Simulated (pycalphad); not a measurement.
Source of the numbers: pycalphad with the COST 507 light-alloy database (1999); pressure 1 atm. No gas phase is included, though pure Mg would boil below 1650 K. The database dates from 1999; later assessments differ in places, in temperatures and in the compounds included. Not assessed as a whole: an extrapolation from subsystems, which can miss ternary compounds. Diffusion is slow at the low end, where real alloys seldom reach equilibrium.

**Question.** How does the equilibrium phase assembly of Cr-75.11Al-2.172Mg (wt.%) change on cooling from 1650 K to 350 K?

**Answer.** 
```
T (K)                 phases above                   phases below
------  --------------------------  -----------------------------
1312.1                      liquid              AL9CR4_L + liquid
1284.5           AL9CR4_L + liquid      AL4CR + AL9CR4_L + liquid
1282.6   AL4CR + AL9CR4_L + liquid                 AL4CR + liquid
1167.1              AL4CR + liquid       AL11CR2 + AL4CR + liquid
1071.6    AL11CR2 + AL4CR + liquid               AL11CR2 + liquid
885.4             AL11CR2 + liquid     AL11CR2 + AL13CR2 + liquid
744.4   AL11CR2 + AL13CR2 + liquid         AL11CR2 + fcc + liquid
723.7       AL11CR2 + fcc + liquid      AL11CR2 + ALMG_BETA + fcc
683.6    AL11CR2 + ALMG_BETA + fcc  AL11CR2 + AL13CR2 + ALMG_BETA
```
Changes were sought between steps of 50 K, so a narrower field can be missed.

Database names, with the compositions (at.%) that they take in these runs: AL9CR4_L: Al 69 Cr 31; AL4CR: Al 80 Cr 20; AL11CR2: Al 85 Cr 15; AL13CR2: Al 87 Cr 13; ALMG_BETA: Al 61 Mg 39.
